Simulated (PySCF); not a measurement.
Gas-phase reaction: SiCl3 + SiH4 → 2 SiH2Cl + Cl

Energies from PySCF (xtb for GFN2), thermal terms from the rigid-rotor harmonic-oscillator model, ideal gas at 1 bar. † marks an energy on the PBE0/def2-TZVP geometry and frequencies; other levels use their own. CCSD(T) freezes the core. Open shells (unrestricted): SiCl3 (multiplicity 2), SiH2Cl (multiplicity 2), Cl (multiplicity 2, electronic degeneracy 6); the rest are closed-shell singlets. GFN2 has no spin-polarisation term. Spin-orbit splitting is ignored; it lowers the true energy and changes the entropy of Cl. B3LYP is the form with VWN-RPA correlation. SiH2Cl: computed as isolated molecules; such fragments, hydroxides, amides, oligomers or adducts are transient or little studied in the gas. CCSD(T) isn't extrapolated to the basis-set limit; its ΔH°(298 K) is 427.9 kJ in def2-SVP and 454.5 kJ in def2-TZVPP. The harmonic model lacks anharmonicity and excited electronic states, which grow with temperature; levels with a mode under 35 cm⁻¹ are left out.

ΔH° and ΔS° at 298 K: B3LYP/def2-TZVP† 444 kJ, 168 J/K; CCSD(T)/def2-SVP† 428 kJ, 168 J/K; GFN2-xTB 427 kJ, 165 J/K.

Question: With the heat capacities included, give log10 K (1 bar) at 800, 1000, 1200, 1600, 2000 K from B3LYP/def2-TZVP†, CCSD(T)/def2-SVP†, GFN2-xTB.

Answer: 
```csv
T (K),B3LYP/def2-TZVP†,CCSD(T)/def2-SVP†,GFN2-xTB
800,-20.2,-19.1,-19.3
1000,-14.4,-13.6,-13.7
1200,-10.5,-9.8,-10.0
1600,-5.7,-5.2,-5.3
2000,-2.8,-2.4,-2.6
```
